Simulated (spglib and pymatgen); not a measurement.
```yaml
crystal:
  lattice:
    - [4.43537, -2.90191, 0.00000]
    - [4.43537, 2.90191, 0.00000]
    - [-2.28316, 0.00000, 6.42307]
  atoms:
    - { symbol: Tb, position: [0.76831, 0.23169, 0.75000] }
    - { symbol: Tb, position: [0.23169, 0.76831, 0.25000] }
    - { symbol: Cl, position: [0.66214, 0.71706, 0.60685] }
    - { symbol: Cl, position: [0.33786, 0.28294, 0.39315] }
    - { symbol: Cl, position: [0.28294, 0.33786, 0.89315] }
    - { symbol: Cl, position: [0.71706, 0.66214, 0.10685] }
    - { symbol: F, position: [0.00000, 0.00000, 0.00000] }
    - { symbol: F, position: [0.00000, 0.00000, 0.50000] }
```

### Question
Give the reciprocal lattice vectors (with 2π) and the volume of the Brillouin zone.

### Answer
rows in 1/Å:
```
 0.7083  -1.0826   0.2518
 0.7083   1.0826   0.2518
 0.0000   0.0000   0.9782
```

Zone volume 1.500 Å⁻³.

### Question
Reduce the Γ-centred 9×9×7 Monkhorst–Pack mesh by symmetry and time reversal: how many points are left?

### Answer
160 of 567.

The structure is the DFT-relaxed one (GGA, GGA+U or r2SCAN) of Materials Project entry mp-560119. By spglib and pymatgen, symprec 0.01 Å.
